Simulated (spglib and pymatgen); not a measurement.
```cif
data_Co4Lu4Si4
_chemical_formula_sum 'Lu4 Co4 Si4'
_space_group_name_H-M_alt 'Pnma'
_space_group_IT_number 62
_space_group_name_Hall '-P 2ac 2n'
_cell_length_a 6.69650
_cell_length_b 4.10328
_cell_length_c 6.95862
_cell_angle_alpha 90.000
_cell_angle_beta 90.000
_cell_angle_gamma 90.000
loop_
_atom_site_label
_atom_site_type_symbol
_atom_site_symmetry_multiplicity
_atom_site_Wyckoff_symbol
_atom_site_fract_x
_atom_site_fract_y
_atom_site_fract_z
_atom_site_occupancy
Lu1 Lu 4 c 0.01357 0.75000 0.30734 1
Co1 Co 4 c 0.14764 0.25000 0.05954 1
Si1 Si 4 c 0.30061 0.25000 0.39208 1
```

Q: Do the factor-group analysis of the Γ-point phonons.

A: Point group mmm, 12 atoms in the primitive cell, 36 modes. Γ = 6Ag + 3B1g + 6B2g + 3B3g + 3Au + 6B1u + 3B2u + 6B3u. Acoustic: B1u + B2u + B3u. IR active: 5B1u + 2B2u + 5B3u. Raman active: 6Ag + 3B1g + 6B2g + 3B3g. Silent: 3Au. (Labels as in phonopy's character tables, standard setting.)

The structure is the DFT-relaxed one (GGA, GGA+U or r2SCAN) of Materials Project entry mp-1102787. Analysis: spglib and pymatgen, 0.01 Å.
